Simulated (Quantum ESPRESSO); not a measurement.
## A self-consistent single point of Rb (Im-3m, 1 atom in the cell) with Quantum ESPRESSO

Method: LDA (PW92), PseudoDojo standard norm-conserving (LDA) pseudopotentials (plane waves; Quantum ESPRESSO).

Input:

```fortran
&control
 calculation = 'scf'
 prefix = 'Rb'
 outdir = './tmp/'
 pseudo_dir = './'
 tprnfor = .true.
 tstress = .true.
/
&system
 ibrav = 0
 nat = 1
 ntyp = 1
 ecutwfc = 45
 occupations = 'smearing'
 smearing = 'fd'
 degauss = 0.0073499
/
&electrons
 conv_thr = 1.0e-11
 mixing_beta = 0.4
/
ATOMIC_SPECIES
Rb    85.4678  Rb.upf
ATOMIC_POSITIONS crystal
Rb    0.000000000    0.000000000    0.000000000
K_POINTS automatic
8 8 8  0 0 0
CELL_PARAMETERS angstrom
  -2.833475000     2.833475000     2.833475000
   2.833475000    -2.833475000     2.833475000
   2.833475000     2.833475000    -2.833475000
```

Output (repeated stretches shortened):

```
     Message from routine setup:
     using ibrav=0 with symmetry is DISCOURAGED, use correct ibrav instead
     G-vector sticks info
     --------------------
     sticks:   dense  smooth     PW     G-vecs:    dense   smooth      PW
     Sum        1151    1151    387                25003    25003    4753

     bravais-lattice index     =            0
     lattice parameter (alat)  =       9.2743  a.u.
     unit-cell volume          =     614.0656 (a.u.)^3
     number of atoms/cell      =            1
     number of atomic types    =            1
     number of electrons       =         9.00
     number of Kohn-Sham states=            9
     kinetic-energy cutoff     =      45.0000  Ry
     charge density cutoff     =     180.0000  Ry
     scf convergence threshold =      1.0E-11
     mixing beta               =       0.4000
     number of iterations used =            8  plain     mixing
     Exchange-correlation= SLA  PW   NOGX NOGC
                           (   1   4   0   0   0   0   0)

     crystal axes: (cart. coord. in units of alat)
               a(1) = (  -0.577350   0.577350   0.577350 )
               a(2) = (   0.577350  -0.577350   0.577350 )
               a(3) = (   0.577350   0.577350  -0.577350 )

     reciprocal axes: (cart. coord. in units 2 pi/alat)
               b(1) = (  0.000000  0.866025  0.866025 )
               b(2) = (  0.866025  0.000000  0.866025 )
               b(3) = (  0.866025  0.866025  0.000000 )

     ./Rb.upf
     Pseudo is Norm-conserving + core correction, Zval =  9.0
     Using radial grid of 2226 points,  6 beta functions with:

     atomic species   valence    mass     pseudopotential
     Rb                9.00    85.46780     Rb( 1.00)

     48 Sym. Ops., with inversion, found

   Cartesian axes

     site n.     atom                  positions (alat units)
         1        Rb     tau(   1) = (   0.0000000   0.0000000   0.0000000  )

     number of k points=    29  Fermi-Dirac smearing, width (Ry)=  0.0073
                       cart. coord. in units 2pi/alat
        k(    1) = (   0.0000000   0.0000000   0.0000000), wk =   0.0039062
        k(    2) = (   0.1082532   0.1082532   0.0000000), wk =   0.0468750
        k(    3) = (   0.2165064   0.2165064   0.0000000), wk =   0.0468750
   [... 26 lines left out ...]

     Dense  grid:    25003 G-vectors     FFT dimensions: (  40,  40,  40)

     Initial potential from superposition of free atoms

     starting charge       8.9799, renormalised to       9.0000

     Self-consistent Calculation

     iteration #  1     ecut=    45.00 Ry     beta= 0.40
     Davidson diagonalization with overlap
     ethr =  1.00E-02,  avg # of iterations =  7.9

     Threshold (ethr) on eigenvalues was too large:
     Diagonalizing with lowered threshold

     Davidson diagonalization with overlap
     c_bands:  1 eigenvalues not converged
     c_bands:  1 eigenvalues not converged
     ethr =  1.29E-05,  avg # of iterations = 10.4

     total energy              =     -54.21564980 Ry
     estimated scf accuracy    <       0.00111565 Ry

     iteration #  2     ecut=    45.00 Ry     beta= 0.40
     Davidson diagonalization with overlap
     ethr =  1.24E-05,  avg # of iterations =  1.1

     total energy              =     -54.21567042 Ry
     estimated scf accuracy    <       0.00023753 Ry

     iteration #  3     ecut=    45.00 Ry     beta= 0.40
     Davidson diagonalization with overlap
     ethr =  2.64E-06,  avg # of iterations =  3.7

     total energy              =     -54.21569989 Ry
     estimated scf accuracy    <       0.00002365 Ry

   [... 4 blocks of this kind left out ...]

     iteration #  8     ecut=    45.00 Ry     beta= 0.40
     Davidson diagonalization with overlap
     ethr =  1.53E-13,  avg # of iterations =  4.1

     total energy              =     -54.21570112 Ry
     estimated scf accuracy    <          1.0E-10 Ry

     iteration #  9     ecut=    45.00 Ry     beta= 0.40
     Davidson diagonalization with overlap
     ethr =  1.53E-13,  avg # of iterations =  2.0

     End of self-consistent calculation

          k = 0.0000 0.0000 0.0000 (  3103 PWs)   bands (ev):

   -27.1140 -11.1474 -11.1474 -11.1474  -0.2245   5.3485   5.3485   5.3485
     6.3207

          k = 0.1083 0.1083 0.0000 (  3114 PWs)   bands (ev):

   -27.1134 -11.1621 -11.1522 -11.1474  -0.0396   5.0606   5.1238   5.5182
     6.0706

   [... 27 blocks of this kind left out ...]

     the Fermi energy is     1.7579 ev

!    total energy              =     -54.21570112 Ry
     estimated scf accuracy    <          1.8E-12 Ry
     smearing contrib. (-TS)   =      -0.00246093 Ry
     internal energy E=F+TS    =     -54.21324019 Ry

     The total energy is F=E-TS. E is the sum of the following terms:
     one-electron contribution =     -26.98482593 Ry
     hartree contribution      =      14.23222904 Ry
     xc contribution           =     -13.93441627 Ry
     ewald contribution        =     -27.52622703 Ry

     convergence has been achieved in   9 iterations

     Forces acting on atoms (cartesian axes, Ry/au):

     atom    1 type  1   force =     0.00000000    0.00000000    0.00000000

     Total force =     0.000000     Total SCF correction =     0.000000

          total   stress  (Ry/bohr**3)                   (kbar)     P=       -4.19
  -0.00002848  -0.00000000  -0.00000000           -4.19       -0.00       -0.00
  -0.00000000  -0.00002848  -0.00000000           -0.00       -4.19       -0.00
  -0.00000000  -0.00000000  -0.00002848           -0.00       -0.00       -4.19

   JOB DONE.
```

The run converged in 9 iterations.

The starting cell has typed, rounded lattice constants, without a prior relaxation at this level. Its lattice was rescaled by up to half a per cent.
